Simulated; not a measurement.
The system is MnS, space group Fm-3m.

```xyz
4
Lattice="0.0000 2.6045 2.6045 2.6045 0.0000 2.6045 5.2090 5.2090 0.0000" Properties=species:S:1:pos:R:3 pbc="T T T"
Mn    0.0000    0.0000    0.0000
Mn    2.6045    2.6045    0.0000
S     2.6045    2.6045    2.6045
S     5.2090    5.2090    2.6045
```

Method: PBEsol; plane-wave spin-polarised DFT, collinear, default PAW files, exchange couplings from one run's states. Run with cutoff 420 eV, 10×10×5 k-mesh, Fermi-Dirac occupations, smearing width 0.1 eV, search for lower states off, 10×10×5 mesh for the sums, bands up to c31, PAW set soft 2, starting moments 4.4 -4.4 0 0 μB. Functional: PBEsol. Couplings at constrained moments. The cell is a database entry; whether it is the phase that this substance takes at low temperature was not checked, so the results belong to this structure alone. The program's own search for lower states was off in the run that this rests on.

The database entry behind the starting cell differs from later determinations by our own check (an axis about 0.2 % short against later determinations), so it need not match the best structure at ambient conditions.

Q: What does the calculation give for the J_ij?

The strongest coupling is negative, which favours opposed moments, and the two atoms that it joins are opposed in this run. The largest J_ij, -6.11 meV, joins Mn and Mn at 5.21 Å; values above a tenth of it reach out to 5.21 Å.

J_ij by shell of neighbours. Convention: E = -sum over ordered pairs i != j of J_ij e_i.e_j, unit vectors, each pair twice; J > 0 favours parallel moments.

```csv
from,to,distance (Å),count,J_ij (meV)
Mn1,Mn,3.68,6,-2.53
Mn1,Mn,3.68,6,-2.21
Mn1,Mn,5.21,6,-6.11
Mn1,Mn,6.38,12,-0.221
Mn2,Mn,6.38,6,-0.0997
Mn2,Mn,6.38,6,-0.0784
Mn2,Mn,7.37,6,-0.329
Mn2,Mn,7.37,6,-0.245
Mn1,Mn,8.24,12,-0.281
Mn1,Mn,8.24,12,-0.263
Mn1,Mn,9.02,6,-0.0398
Mn1,Mn,9.02,2,-0.0379
Mn1,Mn,9.75,48,0.00135
Mn1,Mn,10.42,6,0.0860
Mn1,Mn,11.05,6,-0.0537
Mn1,Mn,11.05,6,-0.0175
Mn1,Mn,11.05,24,-1.5e-4
```

Measured cost of this study's runs, whether or not they are used above (MnS), all on 4 threads of Arm Neoverse V1, shared host:

| run | level | atoms | k-mesh | cutoff | runs | wall time |
| --- | --- | --- | --- | --- | --- | --- |
| SCF | PBEsol+U, spin-polarised | 2 | 10×10×10 | 420 eV | 2 | 1.5 to 6.2 s each |
| SCF | PBEsol+U, spin-polarised | 4 | 10×5×10 | 420 eV | 2 | 3 to 11 s each |
| SCF | PBEsol+U, spin-polarised | 4 | 10×10×5 | 420 eV | 1 | 11 s |
| SCF, exchange couplings and bands, from a saved state | PBEsol+U, spin-polarised | 4 | 10×10×5 | 420 eV | 10 | 14 s to 22 min each |
| SCF, exchange couplings and bands, from a saved state | PBEsol, spin-polarised | 4 | 10×10×5 | 420 eV | 1 | 3 min |
| SCF, exchange couplings and bands, from a saved state (altered settings) | PBEsol+U, spin-polarised | 4 | 10×10×5 | 420 eV | 3 | 8.6 to 20 s each |
| SCF, exchange couplings and bands, from a saved state | PBEsol+U, spin-polarised | 4 | 10×5×10 | 420 eV | 1 | 27 s |
| SCF (altered settings) | PBEsol, spin-polarised | 2 | 10×10×10 | 420 eV | 1 | 0.6 s |
| SCF, exchange couplings and bands, from a saved state | LDA+U, spin-polarised | 4 | 10×10×5 | 420 eV | 1 | 3.5 min |
| SCF, exchange couplings and bands, from a saved state | r2SCAN+U, spin-polarised | 4 | 10×10×5 | 500 eV | 1 | 32 s |
| SCF, exchange couplings and bands, from a saved state (altered settings) | PBEsol+U, spin-polarised | 4 | 10×10×5 | 200 eV | 1 | 6.8 s |

Each time is that of one step. Some steps read the files of earlier runs, which need not all be listed here.

[Logs and program files are shortened in this print: banners, set-up blocks, solver, clock and traceback lines can be left out without a mark of their own.]

[Logs are printed without paths, hosts, clocks, repeated set-up lines and the standing remarks that a program may print on its own settings, such as how far it seeks lower states.]

[Hosts, paths, dates, database ids (printed as entryN), source tags and the programs' standing remarks are cut or masked in the printed files.]

[Where a cell is said to come from a database of computed structures, the database is the Materials Project.]
